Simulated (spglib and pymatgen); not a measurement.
# Zr(MnSn)₆: a form to analyse

A powder of Zr(MnSn)6 is hexagonal.

Simulated powder pattern, Cu Kα1, λ = 1.54056 Å (kinematic, ideal powder, no thermal factors, no anomalous dispersion; the 18 strongest lines at most, above 1 %, up to 2θ = 90°):

```json
[
 {"2θ (°)": "26.81", "I/Imax (%)": "17"},
 {"2θ (°)": "31.97", "I/Imax (%)": "100"},
 {"2θ (°)": "34.77", "I/Imax (%)": "38"},
 {"2θ (°)": "37.09", "I/Imax (%)": "26"},
 {"2θ (°)": "37.68", "I/Imax (%)": "81"},
 {"2θ (°)": "39.43", "I/Imax (%)": "25"},
 {"2θ (°)": "42.20", "I/Imax (%)": "71"},
 {"2θ (°)": "43.79", "I/Imax (%)": "22"},
 {"2θ (°)": "43.92", "I/Imax (%)": "20"},
 {"2θ (°)": "47.96", "I/Imax (%)": "12"},
 {"2θ (°)": "51.63", "I/Imax (%)": "14"},
 {"2θ (°)": "56.98", "I/Imax (%)": "19"},
 {"2θ (°)": "58.80", "I/Imax (%)": "16"},
 {"2θ (°)": "60.79", "I/Imax (%)": "21"},
 {"2θ (°)": "66.85", "I/Imax (%)": "30"},
 {"2θ (°)": "70.35", "I/Imax (%)": "34"},
 {"2θ (°)": "80.47", "I/Imax (%)": "17"},
 {"2θ (°)": "88.12", "I/Imax (%)": "19"}
]
```

### Question
Assign Miller indices and find the cell.

### Answer
Centring P, a = b = 5.593 Å, c = 9.134 Å, α = β = 90.00°, γ = 120.00°. Lines: 26.81° (1 0 -1 2), 31.97° (1 1 -2 0), 34.77° (1 0 -1 3), 37.09° (2 0 -2 0), 37.68° (1 1 -2 2), 39.43° (0004), 42.20° (2 0 -2 2), 43.79° (1 0 -1 4), 43.92° (1 1 -2 3), 47.96° (2 0 -2 3), 51.63° (1 1 -2 4), 56.98° (3 0 -3 0), 58.80° (2 1 -3 3), 60.79° (3 0 -3 2)+(0006), 66.85° (2 2 -4 0), 70.35° (1 1 -2 6)+(2 2 -4 2), 80.47° (2 2 -4 4), 88.12° (3 0 -3 6). The structure behind the pattern has space group P6/mmm (No. 191); the lines alone need not fix it.

Coordinates from mp-768613 of the Materials Project (computed, not measured). (spglib and pymatgen; tolerance 0.01 Å.)
